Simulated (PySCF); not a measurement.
Zero-point energy (kcal/mol) of eight compounds of closed-shell metals: PBE-D3(BJ) beside B3LYP-D3(BJ), computed with PySCF for isolated molecules in the bases named; differences from unrounded values. The eight are the first of their class met in an unordered collection, after screening for sound electronic states; none was chosen by its value. Each level has its own optimised geometry.

| molecule | basis | B3LYP-D3(BJ) | PBE-D3(BJ) | difference |
|---|---|---|---|---|
| Al(H)(Me)2(NH3) (C2H10AlN), SMILES N.[CH3][AlH][CH3] (of its parts, which are bonded in the computed structure), neutral, multiplicity 1 | def2-SVP | 72.60 | 70.88 | -1.72 |
| Al(F)(Br)(Me) (CH3AlBrF), SMILES [F][Al]([CH3])[Br] | def2-SVP | 24.59 | 24.01 | -0.58 |
| Al(H)(F)2(AsH3) (AlAsF₂H₄), SMILES [AsH3].[F][AlH][F] (of its parts, which are bonded in the computed structure), neutral, multiplicity 1 | def2-SVP | 22.84 | 22.16 | -0.69 |
| Al(OH)3(SH2) (AlH5O3S), SMILES S.[OH][Al]([OH])[OH] (of its parts, which are bonded in the computed structure), neutral, multiplicity 1 | def2-SVP | 36.47 | 35.54 | -0.92 |
| CHAlFNO2, SMILES O=C=[N][Al]([OH])[F] | def2-SVP | 19.04 | 18.51 | -0.52 |
| Al(F)(Me)2(OH2) (C₂H₈AlFO), SMILES O.[CH3][Al]([F])[CH3] (of its parts, which are bonded in the computed structure), neutral, multiplicity 1 | def2-SVP | 61.77 | 60.38 | -1.39 |
| Al(AsH2)(F)(OMe) (CH5AlAsFO), SMILES C[O][Al]([F])[AsH2] | def2-SVP | 37.80 | 36.74 | -1.07 |
| C2H7Ga, SMILES [GaH2][CH2]C | def2-SVP | 48.10 | 46.92 | -1.18 |

PBE-D3(BJ) lies below B3LYP-D3(BJ) in 8 and above it in 0 of the eight; the mean signed difference is -1.01 and the largest -1.72 kcal/mol.
